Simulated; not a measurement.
Output of an unnamed-code run (abridged):

```
WARN dft: RAYON_NUM_THREADS=1 ignored (pool sized by the plan → 1); use --threads N
Pseudopotentials: kind: paw
Pseudopotential: Mg, paw, valence charge 10
Pseudopotential: Mn, paw, valence charge 15
Pseudopotential: P, paw, valence charge 5
Crystal: 5 atoms, lattice volume = 93.294 Å³
Basis set: ecut = 420 eV, 1823 PW (Γ), exchange–correlation on 54×54×96 points (8 copies of the dense FFT grid, shifted against one another)
Bands: 35, of which v1, the nominal top of the filled ones, is band 25 counted from 1 (24 counted from 0)
Symmetry: 1 space group operations
Space group: P1 (ITA 1), of the structure as read, at distance tolerance 4.5e-5 Å
Magnetic group: BNS 1.1 (UNI 1), of the structure as read, at distance tolerance 4.5e-5 Å
k-points: 38 of 75 (time reversal used)
Initial density: superposition of atomic densities (chi_scale 0.1, normalization cell, long waves kept (reshape's long-wave potential 0.11 eV rms))
Starting moments: Σ|m| = 8 μB on 2 of 5 sites
Initial wavefunctions: pseudopotential atomic-orbital guess
Eigensolver: davidson
Functional: x = pbe(κ = 0.804, μ = 0.2195149727645171), c = pbe(β = 0.06672455060314922)
iter 1 solved again at ethr=2.60e-3 eV; its pass at ethr=3.10e-3 eV (dr2=1.30e0 eV) is discarded
SCF iter   1: F=—  HF=-11232.807114 eV  |F-HF|=—  |Δ(HF+E_count)|=         —  Δρ=2.73e-2 (↑1.51e-2 ↓2.73e-2)  dr2=1.31e0  dr2_m=1.79e-1  M=7.195 μB ∫|m|=7.444 μB  β_m=0.30  ethr=2.60e-3  ⟨swp⟩=1.0  Hψ=14163  notcnv=0
Mixer restart at iter 1: flushing history
all-band conjugate gradients solve this SCF's bands
preconditioner: auto → Kerker (q_TF=auto, 2.459 Å⁻¹)
spin=Collinear: Kerker preconditioning applied to the charge; magnetization (m = ρ↑ − ρ↓) channel mixes plain (no charge-response kernel on spin).
SCF iter   2: F=—  HF=-11233.295073 eV  |F-HF|=—  |Δ(HF+E_count)|=   4.88e-1  Δρ=2.68e-2 (↑1.44e-2 ↓2.68e-2)  dr2=1.03e0  dr2_m=2.49e-1  M=6.879 μB ∫|m|=7.198 μB  β_m=0.65  ethr=2.60e-3  ⟨swp⟩=2.4  Hψ=3445  notcnv=0
   [... lines left out ...]
SCF iter  21: F=—  HF=-11234.511093 eV  |F-HF|=—  |Δ(HF+E_count)|=   8.44e-7  Δρ=5.86e-5 (↑5.86e-5 ↓2.31e-5)  dr2=8.10e-6  dr2_m=9.77e-7  M=0.020 μB ∫|m|=7.769 μB  β_m=0.98  ethr=5.59e-8  ⟨swp⟩=2.2  Hψ=3814  notcnv=0  defer=300
SCF iter  22: F=—  HF=-11234.511094 eV  |F-HF|=—  |Δ(HF+E_count)|=   1.72e-7  Δρ=2.28e-5 (↑2.10e-5 ↓2.28e-5)  dr2=2.06e-6  dr2_m=1.01e-8  M=0.020 μB ∫|m|=7.769 μB  β_m=0.99  ethr=1.62e-8  ⟨swp⟩=1.9  Hψ=3189  notcnv=0  defer=300
SCF iter  23: F=—  HF=-11234.511094 eV  |F-HF|=—  |Δ(HF+E_count)|=   1.07e-8  Δρ=8.81e-6 (↑5.30e-6 ↓8.81e-6)  dr2=9.04e-8  dr2_m=3.24e-8  M=0.020 μB ∫|m|=7.769 μB  β_m=1.00  ethr=4.12e-9  ⟨swp⟩=2.1  Hψ=3404  notcnv=0  defer=300
SCF iter  24: F=-11234.511094 eV  HF=-11234.511094 eV  |F-HF|=4.46e-9  |Δ(HF+E_count)|=   1.03e-8  Δρ=2.41e-6 (↑2.41e-6 ↓1.02e-6)  dr2=8.29e-9  dr2_m=1.33e-9  M=0.020 μB ∫|m|=7.769 μB  ethr=1.81e-10  ⟨swp⟩=10.6  Hψ=15110  notcnv=0
SCF 1 converged in 24 iterations: F = -11234.511094 eV  dr2 = 8.29e-9
WARN: the starting moments were not kept: 1 of 2 ended reversed and 1 kept their direction, counting a site from 0.1 μB …
this state was not tested for a lower state beside it, because too few of the mixer's solves of this state at the end of the SCF gave a reading for the test …
SCF converged after 24 iterations
Magnetization: 0.0196 μB (25.0098 up, 24.9902 down)
Absolute magnetization: 7.7693 μB (∫|ρ↑−ρ↓|, with the PAW one-centre terms)
Spin contamination: 3.7370 ħ² per cell (⟨S²⟩ above its minimum at these occupations)
Per-site moments (μB) at R_I (Å): [(0.0008760731726785206, 1.1755841791802881), (3.3524845958474616, 0.976687033050658), (-3.340637208304293, 0.9802297206878637), (-0.003810628120606502, 0.9802297206878637), (0.0009779668661501594, 0.976687033050658)]
Free energy (F): -11234.511094 eV
Harris-Foulkes:  -11234.511094 eV  (|F-HF|=4.46e-9)
Internal energy: -11234.480032 eV  (E = F + TS)
E sigma→0 (E₀):  -11234.495563 eV
Entropy (-TS):   -0.031062 eV (-6.212 meV/atom)
Fermi energy:    9.077321 eV
--- Per-component energies (eV) ---
  E_band       = -966.909642
  E_kinetic    = 817.695286
  E_local      = -7038.441422  (includes V_loc(G=0)·N_el)
  E_nonlocal   = 656.189356
  E_hartree    = 2847.556882
  E_xc         = -375.751299
  E_vxc        = -445.096261  (∫ρ·V_xc dr)
  E_paw        = -4038.738836  (= ΣΔE_a)
  E_vpaw       = -652.370016  (= ΣTr[D̂ρ^β])
   [... lines left out ...]
--- Stress (GPa, compression-positive) ---
       -2.970465      -0.675805       0.023542
       -0.675805      -4.271585      -0.130360
        0.023542      -0.130360     -12.269907
  P = ⅓ Tr σ = -6.5040 GPa (-65.040 kbar)
  The stress holds the Pulay correction. Without it, at fixed plane waves, as pw.x and ABINIT print it: P = -6.5331 GPa
--- Band table (eV; the first three rows and the last of 76) ---
  k-point 0 ↑: bands = ["-72.2062", "-68.4161", "-67.9619", "-41.0293", "-40.9918", "-40.8452", "-37.2505", "-37.2403", "-37.2253", "-34.7173", "-34.7162", "-34.7100", "-2.7533", "-1.6620", "3.3518", "4.9992", "5.0389", "5.4069", "5.9702", "5.9938", [...]
  k-point 1 ↑: bands = ["-72.2062", "-68.4161", "-67.9619", "-41.0293", "-40.9918", "-40.8452", "-37.2505", "-37.2403", "-37.2254", "-34.7173", "-34.7162", "-34.7100", "-2.5517", "-1.9679", "3.7840", "4.9924", "5.0332", "5.2481", "5.9434", "5.9680", [...]
  k-point 2 ↑: bands = ["-72.2062", "-68.4160", "-67.9619", "-41.0301", "-40.9921", "-40.8451", "-37.2504", "-37.2408", "-37.2263", "-34.7176", "-34.7166", "-34.7099", "-2.4282", "-1.4628", "3.7159", "4.6593", "5.1370", "5.1733", "5.7784", "6.0340", [...]
  k-point 37 ↓: bands = ["-72.1808", "-68.4203", "-67.9615", "-41.0016", "-40.9697", "-40.8246", "-37.2555", "-37.2483", "-37.2262", "-34.7176", "-34.7167", "-34.7094", "-1.7572", "-1.3527", "3.8310", "4.2309", "5.1026", "5.3851", "5.5876", [...]
```

The structure:

```
CELL_PARAMETERS angstrom
      3.96361     0.00000     0.00000
     -1.98181     3.43259     0.00000
      0.00000     0.00000     6.85714
ATOMIC_POSITIONS crystal
  Mg 0.01144 0.01187 0.00313
  Mn 0.33513 0.65280 0.62774
  Mn 0.65742 0.33762 0.36984
  P  0.32874 0.66521 0.25952
  P  0.66727 0.33251 0.73977
```
Moments meant for the start (each program seeds them in its own way; μB, in the order of the atoms Mg Mn Mn P P): 0.0 4.0 4.0 0.0 0.0.

**Question.** Reconstruct the input of this run.

**Answer.** Other spellings and defaults could give the same log, and not every line can be read from it. The input that was run (DFT, PBE, plane waves, default PAW files):

Input for the unnamed code:
```yaml
crystal:
  lattice:
    - [3.963611, 0.000000, 0.000000]
    - [-1.981805, 3.432588, 0.000000]
    - [0.000000, 0.000000, 6.857142]
  atoms:
    - { symbol: Mg, position: [0.011440, 0.011866, 0.003128] }
    - { symbol: Mn, position: [0.335127, 0.652796, 0.627739], spin: 4.0 }
    - { symbol: Mn, position: [0.657421, 0.337616, 0.369836], spin: 4.0 }
    - { symbol: P, position: [0.328744, 0.665209, 0.259523] }
    - { symbol: P, position: [0.667268, 0.332513, 0.739775] }
basis:
  ecutwfc: 420.0 eV
kpoints:
  mp_grid: { grid: [5, 5, 3] }
hamiltonian:
  xc: pbe
  pseudopotentials: { kind: paw }
magnetization:
  spin_polarized: true
scf:
  occupations: { method: gaussian, width: 0.136 eV }
output:
  forces: true
  eigenvalues: true
  stress: true
```

The starting cell was generated: these elements placed on a structure prototype, without a prior relaxation; it need not be a known phase or ordering of this composition. Its atoms were displaced at random from the sites of space group no. 164. The magnetic order is the one reached from the typed start; others were not searched systematically. The program warned that a starting moment was not kept. With a pressure of about -7 GPa the cell is away from its equilibrium volume at this level. The unnamed code's pressure includes its estimate of the finite-basis (Pulay) stress.

The unnamed code is a quantum-chemistry and plane-wave program.
